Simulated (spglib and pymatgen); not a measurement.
Total pair distribution g(r) of the ideal crystal, all pairs weighted alike, broadened by a Gaussian of σ = 0.08 Å:

(r (Å), g(r)): (1.9, 0.00); (2.0, 0.05); (2.1, 0.75); (2.2, 2.58); (2.3, 1.86); (2.4, 0.28); (2.5, 0.01); (2.6, 0.03); (2.7, 0.51); (2.8, 1.64); (2.9, 1.10); (3.0, 0.16); (3.1, 0.14); (3.2, 1.26); (3.3, 3.32); (3.4, 2.89); (3.5, 1.32); (3.6, 1.89); (3.7, 2.49); (3.8, 1.25); (3.9, 0.16); (4.0, 0.00); (4.1, 0.00); (4.2, 0.01); (4.3, 0.14); (4.4, 0.68); (4.5, 1.38); (4.6, 1.75); (4.7, 1.14); (4.8, 0.88); (4.9, 1.05); (5.0, 0.65); (5.1, 0.82); (5.2, 1.16); (5.3, 0.85); (5.4, 0.85); (5.5, 1.04); (5.6, 1.52); (5.7, 1.59); (5.8, 0.93); (5.9, 0.80); (6.0, 0.77)

Q: To which candidate does the pair distribution belong?
A. K3Cu3P2, R-3m, hexagonal axes (No. 166), a = b = 5.6581 Å, c = 19.9861 Å, α = β = 90.00°, γ = 120.00°
B. K4BeP2, R-3m, hexagonal axes (No. 166), a = b = 5.5756 Å, c = 25.1542 Å, α = β = 90.00°, γ = 120.00°
C. K(FeP)2, I4/mmm (No. 139), a = b = 3.7633 Å, c = 12.5648 Å, α = β = γ = 90.00°
D. K4HgP2, R-3m, hexagonal axes (No. 166), a = b = 5.6702 Å, c = 27.0757 Å, α = β = 90.00°, γ = 120.00°

A: A, K3Cu3P2, R-3m, hexagonal axes (No. 166), a = b = 5.6581 Å, c = 19.9861 Å, α = β = 90.00°, γ = 120.00°

Other candidates: K4HgP2, DFT-relaxed, Materials Project mp-8753; K4BeP2, DFT-relaxed, Materials Project mp-9872; K(FeP)2, DFT-relaxed, Materials Project mp-1206409.

Structure: Materials Project mp-7439, relaxed with DFT. Worked out with spglib and pymatgen to 0.01 Å.
